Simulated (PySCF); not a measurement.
Gas-phase reaction: SiCl3F + SiH4 ⇌ SiHCl + SiH2Cl2 + HF

Energies from PySCF, thermal terms from the rigid-rotor harmonic-oscillator model, ideal gas at 1 bar. † marks an energy on the PBE0/def2-TZVP geometry and frequencies; other levels use their own. 6-31G* has spherical d functions here. All species are closed-shell singlets. B3LYP is the form with VWN-RPA correlation. SiHCl: computed as isolated molecules; such fragments, hydroxides, amides, oligomers or adducts are transient or little studied in the gas. The harmonic model lacks anharmonicity and excited electronic states, which grow with temperature; levels with a mode under 35 cm⁻¹ are left out.

ΔH° and ΔS° at 298 K: B3LYP/6-31G* 359 kJ, 176 J/K; B3LYP/def2-TZVP† 325 kJ, 176 J/K; BLYP/def2-TZVP† 308 kJ, 176 J/K.

Task: With the heat capacities included, give log10 K (1 bar) at 800, 1000, 1200, 1600, 2500 K from B3LYP/6-31G*, B3LYP/def2-TZVP†, BLYP/def2-TZVP†.

Result: 
```csv
T (K),B3LYP/6-31G*,B3LYP/def2-TZVP†,BLYP/def2-TZVP†
800,-14.2,-12.1,-10.9
1000,-9.6,-7.9,-7.0
1200,-6.5,-5.1,-4.3
1600,-2.7,-1.6,-1.1
2500,1.3,2.0,2.3
```
